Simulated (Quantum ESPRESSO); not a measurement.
## Habitual settings against a tight run: Ta2O5 (P1, 7 atoms in the cell)

Self-consistent single point.

```xyz
7
Lattice="3.0695 -2.6045 0.0000 3.0695 2.6045 0.0000 -2.8047 0.0000 5.1078" Properties=species:S:1:pos:R:3 pbc="T T T"
Ta     0.3063    -0.2306     1.5266
Ta     3.0040    -0.1253     3.6178
O      0.7525    -1.0458     3.2473
O      2.5519    -1.0980     1.8560
O     -1.6247    -0.3530     4.8676
O      4.9576    -0.2571     0.1881
O      1.7226     1.0730     2.5739
```

Level of theory: PBEsol, GBRV 1.5 ultrasoft (PBESOL) pseudopotentials (plane waves; Quantum ESPRESSO 7.5).

Base settings: ecutwfc = 40 Ry; ecutrho = 320 Ry; occupations = fixed; potentials = {Ta: ta_pbesol_v1.uspp.F.UPF, O: o_pbesol_v1.2.uspp.F.UPF}; K_POINTS = automatic 6 6 4 1 1 1; nbnd = 34; conv_thr = 1e-10 Ry; mixing_beta = 0.5.

Tight run (finer mesh or higher cutoff; not a proven limit): ecutwfc: 40 Ry → 56 Ry; ecutrho: 320 Ry → 448 Ry; conv_thr: 1e-10 Ry → 7.3e-11 Ry; K_POINTS: automatic 6 6 4 1 1 1 → automatic 9 9 6 1 1 1. It gave top of the valence band (on the code's own zero) 9.86 eV; gap on the k-point mesh 2.42 eV; pressure -2.83 GPa; largest force (vector length) 1.905 eV/Å.

Quick runs, as changes from the base:
- A: the base itself
- B: ecutwfc: 40 Ry → 24 Ry; ecutrho: 320 Ry → 192 Ry; conv_thr: 1e-10 Ry → 7.3e-05 Ry; pseudopotentials: {Ta: ta_pbesol_v1.uspp.F.UPF, O: o_pbesol_v1.2.uspp.F.UPF} → {Ta: ta_lda_v1.uspp.F.UPF, O: o_lda_v1.2.uspp.F.UPF}; K_POINTS: automatic 6 6 4 1 1 1 → automatic 6 6 6 1 1 1 [LDA (PZ)]
- C: ecutwfc: 40 Ry → 24 Ry; ecutrho: 320 Ry → 192 Ry; occupations: fixed → smearing; nbnd: 34 → default; K_POINTS: automatic 6 6 4 1 1 1 → automatic 1 1 1 1 1 1; smearing: default → gauss; degauss: default → 0.0147 Ry
- D: occupations: fixed → smearing; nbnd: 34 → default; pseudopotentials: {Ta: ta_pbesol_v1.uspp.F.UPF, O: o_pbesol_v1.2.uspp.F.UPF} → {Ta: ta_lda_v1.uspp.F.UPF, O: o_lda_v1.2.uspp.F.UPF}; K_POINTS: automatic 6 6 4 1 1 1 → automatic 4 4 4 1 1 1; smearing: default → fd; degauss: default → 0.0147 Ry [LDA (PZ)]

Dashes: energy of B, D, another energy zero; pressure of B, not trusted under this conv_thr with d or f elements; gap of C, left out as unsure on this mesh or at this smearing; time of C, under 30 s.

Gaps are read on each run's own mesh, which may miss the band edges.

† marks runs with another functional, U, potentials or spin treatment: their distance from the tight run is not a convergence error alone.

The count of work is k-points × plane waves × bands × iterations; it is no time. Core times come from one kind of shared machine and are given to one figure; runs under 30 s give none.

The starting cell comes from a database of computed structures (which also holds hypothetical and non-ambient phases and stackings), without a prior relaxation at this level. Its atoms were displaced at random from the sites of space group no. 5. Spin-orbit coupling is off. In the base run, with a pressure of about -3 GPa the cell is away from its equilibrium volume at this level. In the base run, forces exceed 1 eV/Å. The shifted mesh does not hold Γ, so a gap read on it misses any band edge there.

```
run  energy less tight (meV/atom)  pressure less tight (GPa)  largest miss in a force vector (eV/Å)  gap on the mesh less tight (eV)  count of work / tight  core time / tight (rough)
---  ----------------------------  -------------------------  -------------------------------------  -------------------------------  ---------------------  -------------------------
A                            18.7                      -0.65                                  0.012                            0.089                   0.18                        0.2
B†                              –                          –                                  0.333                           -0.026                  0.059                       0.07
C                           875.8                     -39.79                                  2.537                                –                 0.0011                          –
D†                              –                      -6.13                                  0.270                            0.139                  0.079                        0.1
```

Among the runs at the tight run's level, the energy misses run from 18.7 to 875.8 meV/atom.

Left out of this page: 2 runs of the series outside the window shown, repeating another row's setting, or not comparable.
